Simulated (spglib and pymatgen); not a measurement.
# SrMnO3 in C222₁

Space group C222₁ (No. 20); a = 5.551 Å, b = 9.573 Å, c = 9.289 Å, α = 90.00°, β = 90.00°, γ = 90.00°

```json
[
 {"atom": "Sr", "site": "4b", "symmetry": ".2.", "x": "0.0000", "y": "0.6614", "z": "0.2500"},
 {"atom": "Sr", "site": "4a", "symmetry": "2..", "x": "0.9801", "y": "0.0000", "z": "0.0000"},
 {"atom": "Mn", "site": "8c", "symmetry": "1", "x": "0.0185", "y": "0.3324", "z": "0.3878"},
 {"atom": "O", "site": "8c", "symmetry": "1", "x": "0.2261", "y": "0.4085", "z": "0.2327"},
 {"atom": "O", "site": "4b", "symmetry": ".2.", "x": "0.0000", "y": "0.1799", "z": "0.2500"},
 {"atom": "O", "site": "8c", "symmetry": "1", "x": "0.1970", "y": "0.7509", "z": "0.0213"},
 {"atom": "O", "site": "4a", "symmetry": "2..", "x": "0.4459", "y": "0.0000", "z": "0.0000"}
]
```

Task: Do the factor-group analysis of the Γ-point phonons.

Result: Point group 222, 20 atoms in the primitive cell, 60 modes. Γ = 13A + 17B1 + 15B2 + 15B3. Acoustic: B1 + B2 + B3. IR active: 16B1 + 14B2 + 14B3. Raman active: 13A + 16B1 + 14B2 + 14B3. Silent: none. (Labels as in phonopy's character tables, standard setting.)

The structure is the DFT-relaxed one (GGA, GGA+U or r2SCAN) of Materials Project entry mp-559975. By spglib and pymatgen, symprec 0.01 Å.
